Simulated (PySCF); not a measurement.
Gas-phase reaction: 2 SiF₃OH ⇌ SiF₄ + SiF₂(OH)₂

Method: PySCF energies (xtb for GFN2) plus ideal-gas RRHO corrections (1 bar). † marks an energy on the PBE0/def2-TZVP geometry and frequencies; other levels use their own. CCSD(T) freezes the core. All species are closed-shell singlets. SiF₃OH, SiF₂(OH)₂: computed as isolated molecules; such fragments, hydroxides, amides, oligomers or adducts are transient or little studied in the gas. CCSD(T) isn't extrapolated to the basis-set limit.

CCSD(T)/def2-TZVPP† gives ΔH°(298 K) = 3 kJ.

Problem. What do BLYP/def2-TZVP†, PBE/def2-TZVP†, GFN2-xTB give?

Solution. BLYP/def2-TZVP†: 4 kJ; PBE/def2-TZVP†: 3 kJ; GFN2-xTB: 9 kJ. For scale, ΔH°(298 K) is 3 kJ at this level, 3 kJ at ωB97M-V/def2-TZVP†, and runs from 2 to 9 kJ over the 20 levels computed.
